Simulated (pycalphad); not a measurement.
## Phase fractions of Al-1.97Zn-4.37Sn (at.%)

CALPHAD calculation (pycalphad, COST 507 light-alloy database (1999)), 1 atm. The database dates from 1999; later assessments differ in places, in temperatures and in the compounds included. Phase fractions are per mole of atoms.

| T (K) | LIQUID | FCC_A1 | BCT_A5 | HCP_ZN |
|---|---|---|---|---|
| 920 | 1.000 | - | - | - |
| 880 | 0.449 | 0.551 | - | - |
| 840 | 0.121 | 0.879 | - | - |
| 800 | 0.074 | 0.926 | - | - |
| 760 | 0.062 | 0.938 | - | - |
| 720 | 0.056 | 0.944 | - | - |
| 680 | 0.053 | 0.947 | - | - |
| 640 | 0.051 | 0.949 | - | - |
| 600 | 0.049 | 0.951 | - | - |
| 560 | 0.048 | 0.952 | - | - |
| 520 | 0.047 | 0.953 | - | - |
| 480 | - | 0.956 | 0.044 | - |
| 440 | - | 0.956 | 0.044 | - |
| 400 | - | 0.956 | 0.044 | - |
| 360 | - | 0.951 | 0.044 | 0.005 |

FCC_A1 is fcc; HCP_ZN is hcp (Zn); BCT_A5 is bct (Sn).
